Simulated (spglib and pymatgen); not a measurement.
```cif
data_Bi2O12V2Zn4
_chemical_formula_sum 'V2 Zn4 Bi2 O12'
_space_group_name_H-M_alt 'P-1'
_space_group_IT_number 2
_space_group_name_Hall '-P 1'
_cell_length_a 5.79875
_cell_length_b 6.93665
_cell_length_c 7.03208
_cell_angle_alpha 80.781
_cell_angle_beta 79.048
_cell_angle_gamma 80.806
loop_
_space_group_symop_operation_xyz
  'x, y, z'
  '-x, -y, -z'
loop_
_atom_site_label
_atom_site_type_symbol
_atom_site_symmetry_multiplicity
_atom_site_Wyckoff_symbol
_atom_site_fract_x
_atom_site_fract_y
_atom_site_fract_z
_atom_site_occupancy
V1 V 2 i 0.77370 0.19600 0.38570 1
Zn1 Zn 2 i 0.27360 0.90930 0.09190 1
Zn2 Zn 2 i 0.28140 0.38810 0.17330 1
Bi1 Bi 2 i 0.21780 0.29770 0.71530 1
O1 O 2 i 0.13460 0.65970 0.12030 1
O2 O 2 i 0.86230 0.01450 0.22150 1
O3 O 2 i 0.64090 0.80890 0.00660 1
O4 O 2 i 0.66250 0.09380 0.61720 1
O5 O 2 i 0.01170 0.31680 0.39720 1
O6 O 2 i 0.55490 0.38170 0.30940 1
```

Task: Do the factor-group analysis of the Γ-point phonons.

Result: Point group -1, 20 atoms in the primitive cell, 60 modes. Γ = 30Ag + 30Au. Acoustic: 3Au. IR active: 27Au. Raman active: 30Ag. Silent: none. (Labels as in phonopy's character tables, standard setting.)

Task: Which tensor components does the point group allow?

Result: 
| Item | Value |
|---|---|
| Point group | -1 |
| Centre of inversion | yes |
| Chiral (Sohncke) group | no |
| Spontaneous polarisation | forbidden |
| Dielectric tensor | 6 independent; non-zero ε11, ε22, ε33, ε23, ε13, ε12 |
| Piezoelectric tensor | all zero |
| Elastic tensor | 21 independent; non-zero C11, C12, C13, C14, C15, C16, C22, C23, C24, C25, C26, C33, C34, C35, C36, C44, C45, C46, C55, C56, C66 |

(Cartesian frame: a along x, b in the xy plane; Voigt indices.)

The structure is the DFT-relaxed one (GGA, GGA+U or r2SCAN) of Materials Project entry mp-1105584. Analysis: spglib and pymatgen, 0.01 Å.
